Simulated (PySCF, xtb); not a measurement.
Homolysis of single bonds, series silaethenyl-X. Gas-phase values, no solvent. One relaxed conformer stands for each flexible species; it need not be the lowest. Strings in code marks are SMILES.

Quantity: homolytic bond dissociation enthalpy at 298 K (no spin–orbit term), in kJ/mol. Enthalpy corrections at 298 K come from GFN2-xTB frequencies (xtb).

Level 1: PBE0-D3(BJ)/def2-TZVP (PySCF)
Level 2: B3LYP/6-31G* // PBE0-D3(BJ)/def2-TZVP (PySCF)
Level 3: BP86/6-31G* // PBE0-D3(BJ)/def2-TZVP (PySCF)
Level 4: PBE/6-31G* // PBE0-D3(BJ)/def2-TZVP (PySCF)

```tsv
species	level 1	level 2	level 3	level 4
B–Si bond of `B[SiH]=C` (H–B–Si–C torsion 180°), giving `C=[SiH]` and `[BH2]`	377.8	376.5	381.7	388.5
Si–C bond of `C=[SiH]C=O` (C–Si–C–O torsion 0°), giving `C=[SiH]` and `[CH]=O`	284.1	279.4	284.8	___
C–O bond of `C=[SiH]C(=O)O` (C–Si–C–O torsion 0°, Si–C–O–H torsion -180°), giving `C=[SiH][C]=O` (C–Si–C–O torsion 104°) and `[OH]`	404.8	___	416.4	426.7
Si–Cl bond of `C=[SiH]Cl`, giving `C=[SiH]` and `[Cl]`	449.0	___	426.1	432.2
Si–C bond of `C=[SiH]C(=O)O` (C–Si–C–O torsion 0°, Si–C–O–H torsion -180°), giving `C=[SiH]` and `O=[C]O` (O–C–O–H torsion 0°)	331.5	325.2	___	332.7
Si–Br bond of `C=[SiH]Br`, giving `C=[SiH]` and `[Br]`	___	___	___	384.6
O–C bond of `C=[SiH]OC` (C–Si–O–C torsion 0°), giving `C=[SiH][O]` and `[CH3]`	259.9	245.9	___	262.3
Si–C bond of `C=[SiH]C(C)C` (C–Si–C–C torsion 1°), giving `C=[SiH]` and `C[CH]C`	___	300.8	304.0	312.5
Si–C bond of `C=[SiH]CC` (C–Si–C–C torsion 1°), giving `C=[SiH]` and `[CH2]C`	342.3	___	326.3	___
Si–N bond of `C=[SiH]N` (C–Si–N–H torsion 0°), giving `C=[SiH]` and `[NH2]`	430.9	399.9	404.8	___
C–C bond of `C=[SiH]CC` (C–Si–C–C torsion 1°), giving `[CH2][SiH]=C` (H–C–Si–C torsion 180°) and `[CH3]`	314.6	301.7	311.6	323.8
Si–C bond of `C=[SiH]C#N`, giving `C=[SiH]` and `[C]#N`	505.5	492.5	480.0	484.5
```

Fill in the missing entries.


- Si–C bond of `C=[SiH]C=O` (C–Si–C–O torsion 0°), giving `C=[SiH]` and `[CH]=O`, level 4: 290.4
- C–O bond of `C=[SiH]C(=O)O` (C–Si–C–O torsion 0°, Si–C–O–H torsion -180°), giving `C=[SiH][C]=O` (C–Si–C–O torsion 104°) and `[OH]`, level 2: 399.2
- Si–Cl bond of `C=[SiH]Cl`, giving `C=[SiH]` and `[Cl]`, level 2: 414.0
- Si–C bond of `C=[SiH]C(=O)O` (C–Si–C–O torsion 0°, Si–C–O–H torsion -180°), giving `C=[SiH]` and `O=[C]O` (O–C–O–H torsion 0°), level 3: 327.2
- Si–Br bond of `C=[SiH]Br`, giving `C=[SiH]` and `[Br]`, level 1: 394.6
- Si–Br bond of `C=[SiH]Br`, giving `C=[SiH]` and `[Br]`, level 2: 365.7
- Si–Br bond of `C=[SiH]Br`, giving `C=[SiH]` and `[Br]`, level 3: 378.9
- O–C bond of `C=[SiH]OC` (C–Si–O–C torsion 0°), giving `C=[SiH][O]` and `[CH3]`, level 3: 251.8
- Si–C bond of `C=[SiH]C(C)C` (C–Si–C–C torsion 1°), giving `C=[SiH]` and `C[CH]C`, level 1: 324.1
- Si–C bond of `C=[SiH]CC` (C–Si–C–C torsion 1°), giving `C=[SiH]` and `[CH2]C`, level 2: 322.8
- Si–C bond of `C=[SiH]CC` (C–Si–C–C torsion 1°), giving `C=[SiH]` and `[CH2]C`, level 4: 334.4
- Si–N bond of `C=[SiH]N` (C–Si–N–H torsion 0°), giving `C=[SiH]` and `[NH2]`, level 4: 410.6
